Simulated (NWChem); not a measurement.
```csv
,SMILES,formula,geometry optimised at
A,CC(=O)[SiH2]Cl,C2H5ClOSi,B3LYP/6-31G* (spherical d)
B,O=CC1CC1,C4H6O,B3LYP/6-31G* (spherical d)
C,N#CCCO,C3H5NO,B3LYP/6-31G* (spherical d)
D,C=C1COC1,C4H6O,B3LYP/6-31G* (spherical d)
```

Q: Rank by solvation free energy in water, lowest first, as NWChem gives it at B3LYP/6-31G* with SMD on gas-phase geometries. Flexible species stand in one conformer each, which need not be the lowest.

A: C (-8.8 kcal/mol), B (-3.4 kcal/mol), D (-2.4 kcal/mol), A (-1.7 kcal/mol)
